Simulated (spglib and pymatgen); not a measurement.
Ce₃IrI₃ in I4₁32

```cif
data_Ce24I24Ir8
_chemical_formula_sum 'Ce24 Ir8 I24'
_space_group_name_H-M_alt 'I4132'
_space_group_IT_number 214
_space_group_name_Hall 'I 4bd 2c 3'
_cell_length_a 12.48018
_cell_length_b 12.48018
_cell_length_c 12.48018
_cell_angle_alpha 90.000
_cell_angle_beta 90.000
_cell_angle_gamma 90.000
loop_
_atom_site_label
_atom_site_type_symbol
_atom_site_symmetry_multiplicity
_atom_site_Wyckoff_symbol
_atom_site_fract_x
_atom_site_fract_y
_atom_site_fract_z
_atom_site_occupancy
Ce1 Ce 24 g 0.10244 0.35244 0.12500 1
Ir1 Ir 8 a 0.12500 0.12500 0.12500 1
I1 I 24 h 0.11496 0.13504 0.62500 1
```

Decompose the zone-centre vibrations into irreducible representations and say which are IR or Raman active.

Point group 432, 28 atoms in the primitive cell, 84 modes. Γ = 2A1 + 5A2 + 7E + 12T1 + 9T2. Acoustic: T1. IR active: 11T1. Raman active: 2A1 + 7E + 9T2. Silent: 5A2. (Labels as in phonopy's character tables, standard setting.)

The structure is the DFT-relaxed one (GGA, GGA+U or r2SCAN) of Materials Project entry mp-1192762. Worked out with spglib and pymatgen to 0.01 Å.
